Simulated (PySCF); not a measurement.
Gas-phase reaction: 3 GaF + O → Ga₂O + GaF₃

Computed with PySCF (xtb for GFN2) and rigid-rotor harmonic-oscillator thermochemistry at 1 bar. † marks an energy on the PBE0/def2-TZVP geometry and frequencies; other levels use their own. MP2 and CCSD(T) freeze the core. 6-31G* has spherical d functions here. Open shells (unrestricted): O (multiplicity 3, electronic degeneracy 9); the rest are closed-shell singlets. GFN2 has no spin-polarisation term. Spin-orbit splitting is ignored; it lowers the true energy and changes the entropy of O. B3LYP is the form with VWN-RPA correlation. Ga: all electrons, no relativistic terms. MP2 isn't extrapolated to the basis-set limit; its ΔH°(298 K) is -582.5 kJ in def2-SVP and -600.5 kJ in def2-TZVPP. CCSD(T) isn't extrapolated to the basis-set limit; its ΔH°(298 K) is -518.8 kJ in def2-SVP and -539.2 kJ in def2-TZVPP. The harmonic model lacks anharmonicity and excited electronic states, which grow with temperature; levels with a mode under 35 cm⁻¹ are left out. Soft modes under 120 cm⁻¹ make the harmonic entropy rough for Ga₂O.

ΔH° and ΔS° at 298 K: B3LYP/def2-TZVP† -483 kJ, -266 J/K; BLYP/def2-TZVP† -480 kJ, -266 J/K; CCSD(T)/def2-TZVPP† -539 kJ, -266 J/K; GFN2-xTB -650 kJ, -263 J/K; HF/6-31G* -288 kJ, -264 J/K; MP2/def2-TZVPP† -601 kJ, -266 J/K.

With the heat capacities included, give log10 K (1 bar) at 500, 1600, 1800, 2000, 2500 K from B3LYP/def2-TZVP†, BLYP/def2-TZVP†, CCSD(T)/def2-TZVPP†, GFN2-xTB, HF/6-31G*, MP2/def2-TZVPP†.


```json
[
 {"T (K)": "500", "B3LYP/def2-TZVP†": "36.6", "BLYP/def2-TZVP†": "36.3", "CCSD(T)/def2-TZVPP†": "42.5", "GFN2-xTB": "54.2", "HF/6-31G*": "16.3", "MP2/def2-TZVPP†": "48.9"},
 {"T (K)": "1600", "B3LYP/def2-TZVP†": "2.2", "BLYP/def2-TZVP†": "2.1", "CCSD(T)/def2-TZVPP†": "4.0", "GFN2-xTB": "7.9", "HF/6-31G*": "-4.1", "MP2/def2-TZVPP†": "6.0"},
 {"T (K)": "1800", "B3LYP/def2-TZVP†": "0.5", "BLYP/def2-TZVP†": "0.4", "CCSD(T)/def2-TZVPP†": "2.1", "GFN2-xTB": "5.6", "HF/6-31G*": "-5.1", "MP2/def2-TZVPP†": "3.9"},
 {"T (K)": "2000", "B3LYP/def2-TZVP†": "-0.9", "BLYP/def2-TZVP†": "-0.9", "CCSD(T)/def2-TZVPP†": "0.6", "GFN2-xTB": "3.8", "HF/6-31G*": "-5.9", "MP2/def2-TZVPP†": "2.2"},
 {"T (K)": "2500", "B3LYP/def2-TZVP†": "-3.3", "BLYP/def2-TZVP†": "-3.3", "CCSD(T)/def2-TZVPP†": "-2.1", "GFN2-xTB": "0.5", "HF/6-31G*": "-7.3", "MP2/def2-TZVPP†": "-0.8"}
]
```
